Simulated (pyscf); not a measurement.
•HN–Si(OH)(OH)–OH + H₃C–N•–CH₃ → :N–Si(OH)(OH)–OH [triplet] + H₃C–NH–CH₃, a hydrogen abstraction (triplet surface; H–N broken, H–N formed). Optimised with ωB97X-D3(BJ)/def2-SVP in PySCF. Energies in kJ/mol from the separated reactants.

Small-basis levels: PySCF, no dispersion term, spherical d functions. AM1 to PM7: differences of heats of formation from MOPAC, which are fitted to 298 K values and so differ in kind from electronic energies by zero-point and thermal terms. Open shells are spin-unrestricted. 

| level | barrier | reaction energy |
|---|---|---|
| HF/STO-3G | 65.6 | -49.6 |
| BP86/6-31G* | -4.4 | +21.3 |
| B3LYP/3-21G | -43.3 | -3.4 |
| B3LYP/LANL2DZ | -12.5 | +4.8 |
| B3LYP/6-31G* | 21.3 | +17.6 |
| B3LYP/6-311+G** | 29.7 | +20.1 |
| B3LYP/def2-SVP | 10.8 | +17.8 |
| AM1 | 176.7 | +77.3 |
| PM7 | 95.8 | +29.2 |
| ωB97M-D3(BJ)/def2-TZVP | 31.9 | +13.6 |

Against the last row the barrier runs from -75.1 (B3LYP/3-21G) to +144.9 kJ/mol (AM1). At BP86/6-31G*, B3LYP/3-21G, B3LYP/LANL2DZ, B3LYP/def2-SVP this geometry lies under one side, so the entry may be no barrier of that level: it is a single point on another level's saddle. ωB97M-D3(BJ)/def2-TZVP has limits of its own. On the reactant side the descent ends in a complex, 28.7 kJ/mol under the separated species and 61.8 kJ/mol under the saddle at ωB97X-D3(BJ)/def2-TZVP. •HN–Si(OH)(OH)–OH + H₃C–N•–CH₃ also meet on a surface of lower spin, which isn't treated here. H₃C–N•–CH₃ lies 42.8 kJ/mol over its isomer H₃C–CH•–NH₂ (electronic energy, ωB97M-D3(BJ)/def2-TZVP). H₃C–NH–CH₃ lies 32.8 kJ/mol over its isomer H₃C–CH₂–NH₂ (electronic energy, ωB97M-D3(BJ)/def2-TZVP). One saddle was located; it need not be the lowest between these sides. The angle at the transferred H is 155°.
